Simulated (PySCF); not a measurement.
Gas-phase reaction: 2 Ga(CH₃)₃ → 2 GaH₃ + 2 CH + C₄H₁₀ (isobutane)

Computed with PySCF and rigid-rotor harmonic-oscillator thermochemistry at 1 bar. † marks an energy on the PBE0/def2-TZVP geometry and frequencies; other levels use their own. 6-31G* has spherical d functions here. Open shells (unrestricted): CH (multiplicity 2, electronic degeneracy 4); the rest are closed-shell singlets. Spin-orbit splitting is ignored; it lowers the true energy and changes the entropy of CH. B3LYP is the form with VWN-RPA correlation. Ga: all electrons, no relativistic terms. Methyl groups turn as free rotors in Ga(CH₃)₃. GaH₃: computed as isolated molecules; such fragments, hydroxides, amides, oligomers or adducts are transient or little studied in the gas. The harmonic model lacks anharmonicity and excited electronic states, which grow with temperature; levels with a mode under 35 cm⁻¹ are left out. Internal rotation in C₄H₁₀ (isobutane) is treated as a harmonic vibration of one conformer, which makes the entropy rough. Warning, spin contamination: CH (PBE/def2-SVP, PBE0/def2-SVP†, PBE0/def2-TZVP, r2SCAN/def2-TZVP†, ωB97M-V/def2-TZVP†).

```csv
level,"ΔE electronic, kJ","ΔH°(298 K), kJ","ΔS°(298 K), J/K","ΔG°(600 K), kJ"
B3LYP/6-31G*,1403,1331,384,1099
PBE/def2-SVP,1488,1422,380,1193
PBE0/def2-SVP†,1473,1405,383,1174
PBE0/def2-TZVP,1471,1403,383,1172
r2SCAN/def2-TZVP†,1464,1396,383,1165
ωB97M-V/def2-TZVP†,1437,1369,383,1138
```
ΔH° is lowest at B3LYP/6-31G* and highest at PBE/def2-SVP. No reference value is set beside these.
